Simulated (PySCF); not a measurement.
CH5NSe, SMILES [Se](N)C. Coordinates come from a PBE-D3(BJ)/def2-SVP optimisation. One conformer was computed; it need not be the lowest.

Computed equilibrium geometry at PBE-D3(BJ)/def2-SVP (PySCF confirms it by a frequency run) as Cartesian coordinates in Å, and its point group (one conformer of several):
point group Cs.
```xyz
8

Se     0.4477     0.0522     0.0000
C     -0.7176    -1.5397     0.0000
H     -1.3495    -1.5661    -0.9091
H     -1.3495    -1.5661     0.9091
H     -0.0516    -2.4262     0.0000
N     -0.7739     1.4556     0.0000
H     -1.3738     1.4160     0.8342
H     -1.3738     1.4160    -0.8342
```
Charge 0, spin multiplicity 1.
